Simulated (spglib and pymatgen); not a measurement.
La4MgRu in F-43m

```cif
data_La64Mg16Ru16
_chemical_formula_sum 'La64 Mg16 Ru16'
_space_group_name_H-M_alt 'F-43m'
_space_group_IT_number 216
_space_group_name_Hall 'F -4 2 3'
_cell_length_a 14.32259
_cell_length_b 14.32259
_cell_length_c 14.32259
_cell_angle_alpha 90.000
_cell_angle_beta 90.000
_cell_angle_gamma 90.000
loop_
_atom_site_label
_atom_site_type_symbol
_atom_site_symmetry_multiplicity
_atom_site_Wyckoff_symbol
_atom_site_fract_x
_atom_site_fract_y
_atom_site_fract_z
_atom_site_occupancy
La1 La 24 g 0.25000 0.25000 0.55940 1
La2 La 16 e 0.34371 0.34371 0.34371 1
La3 La 24 f 0.00000 0.00000 0.18663 1
Mg1 Mg 16 e 0.57760 0.57760 0.57760 1
Ru1 Ru 16 e 0.13630 0.13630 0.13630 1
```

How many optical modes are there at Γ, of which symmetry, and which show in IR and Raman spectra?

Point group -43m, 24 atoms in the primitive cell, 72 modes. Γ = 5A1 + 5E + 7T1 + 12T2. Acoustic: T2. IR active: 11T2. Raman active: 5A1 + 5E + 11T2. Silent: 7T1. (Labels as in phonopy's character tables, standard setting.)

Structure: Materials Project mp-605878, relaxed with DFT. Worked out with spglib and pymatgen to 0.01 Å.
